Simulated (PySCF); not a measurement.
A run for PySCF: R-BP86/6-31G* on CH2BNO2 (SMILES O=C=NBO), a point of a torsion scan.

```python
from pyscf import gto, scf, dft, mp
from pyscf.data.elements import chemcore

mol = gto.M(
    atom='''
    O     2.72957949    0.34434698   -0.68230787
    C     1.67544751    0.02363403   -0.33538855
    N     0.64028895   -0.42795660    0.03694640
    B    -0.73660372   -0.41039648    0.36523105
    O    -1.46003823    0.65815400    0.00810782
    H    -1.18022813   -1.38454060    0.85428558
    H    -2.38933649    0.53295551   -0.17239767
    ''',
    basis='6-31g*',
    cart=True,
    charge=0, spin=0, verbose=3, max_memory=1800)
mf = dft.RKS(mol, xc='b88,p86')
mf.conv_tol = 1e-8
mf.max_cycle = 100
mf.kernel()
if not mf.converged:
    mf = mf.newton().run(mf.mo_coeff, mf.mo_occ)
```

It printed:

```
converged SCF energy = -269.433819115606
```

The calculation finished and met its thresholds.

Cost: about 10 core-seconds (a rough figure).
